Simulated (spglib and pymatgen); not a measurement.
This cell was written in a non-standard basis with a shifted origin.

```yaml
crystal:
  lattice:
    - [-1.84414, -4.77212, 2.58483]
    - [9.75099, -1.52990, -11.81274]
    - [12.10741, -3.23748, -6.81563]
  atoms:
    - { symbol: Pb, position: [0.36880, 0.36768, 0.69048] }
    - { symbol: Pb, position: [0.21378, 0.29017, 0.27681] }
    - { symbol: Pb, position: [0.87702, 0.62179, 0.28075] }
    - { symbol: Pb, position: [0.72200, 0.54428, 0.86708] }
    - { symbol: Pb, position: [0.21760, 0.79208, 0.44268] }
    - { symbol: Pb, position: [0.11728, 0.24192, 0.56472] }
    - { symbol: Pb, position: [0.97352, 0.67004, 0.99284] }
    - { symbol: Pb, position: [0.87320, 0.11988, 0.11488] }
    - { symbol: Pb, position: [0.54146, 0.95401, 0.61297] }
    - { symbol: Pb, position: [0.54934, 0.95795, 0.94459] }
    - { symbol: Rh, position: [0.88262, 0.37459, 0.69739] }
    - { symbol: Rh, position: [0.20818, 0.53737, 0.86017] }
    - { symbol: Rh, position: [0.20818, 0.03737, 0.36017] }
    - { symbol: Rh, position: [0.37698, 0.87177, 0.19457] }
    - { symbol: Rh, position: [0.54540, 0.20598, 0.52878] }
    - { symbol: Rh, position: [0.71382, 0.04019, 0.36299] }
    - { symbol: Rh, position: [0.54540, 0.70598, 0.02878] }
    - { symbol: Rh, position: [0.88262, 0.87459, 0.19739] }
```

Question: What is the symmetry of this crystal? Give space group, standard cell and sites.

Answer: Orthorhombic, point group mmm, Pearson symbol oF72; the primitive cell holds 18 atoms. Sites, in one of the equivalent choices of origin:

Space group Fmmm (No. 69); a = 5.7827 Å, b = 9.8986 Å, c = 26.7603 Å, α = β = γ = 90.00°

```tsv
atom	site	symmetry	x	y	z
Rh	8i	mm2	0.0000	0.0000	0.0842
Rh	8f	222	0.2500	0.2500	0.2500
Rh	16j	..2	0.2500	0.2500	0.0814
Pb	8h	m2m	0.0000	0.1639	0.0000
Pb	16m	m..	0.0000	0.1681	0.1661
Pb	8i	mm2	0.0000	0.0000	0.4117
Pb	8i	mm2	0.0000	0.0000	0.2859
```

Structure: Materials Project mp-569678, relaxed with DFT. Analysis: spglib and pymatgen, 0.01 Å.
